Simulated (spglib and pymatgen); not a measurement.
# KBaLaWO₆: one structure

Space group Pnnn, origin choice 1 (No. 48); a = 8.653 Å, b = 8.655 Å, c = 8.667 Å, α = β = γ = 90.00°

| atom | site | symmetry | x | y | z |
|---|---|---|---|---|---|
| K | 2d | 222 | 0.0000 | 0.5000 | 0.0000 |
| K | 2b | 222 | 0.5000 | 0.0000 | 0.0000 |
| Ba | 2c | 222 | 0.0000 | 0.0000 | 0.5000 |
| Ba | 2a | 222 | 0.0000 | 0.0000 | 0.0000 |
| La | 4e | -1 | 0.2500 | 0.2500 | 0.2500 |
| W | 4f | -1 | 0.7500 | 0.7500 | 0.7500 |
| O | 8m | 1 | 0.2235 | 0.0245 | 0.7332 |
| O | 8m | 1 | 0.0253 | 0.7370 | 0.2270 |
| O | 8m | 1 | 0.7296 | 0.2309 | 0.0254 |

With the formal charges K +1, Ba +2, La +3, W +6, O -2, give the electrostatic site potentials and the Ewald energy per formula unit.

Ewald energy -389.80 eV per KBaLaWO6 (-37610 kJ/mol). Potentials: K (2d) -11.71 V, K (2b) -11.82 V, Ba (2c) -17.75 V, Ba (2a) -17.52 V, La (4e) -30.20 V, W (4f) -59.88 V, O (8m at 0.224, 0.024, 0.733) 23.71 V, O (8m at 0.025, 0.737, 0.227) 23.45 V, O (8m at 0.730, 0.231, 0.025) 23.51 V (zero of potential: the cell average). This is the point-charge term alone, without repulsion, polarisation or covalency.

Structure: Materials Project mp-1519429, relaxed with DFT. Worked out with spglib and pymatgen to 0.01 Å.
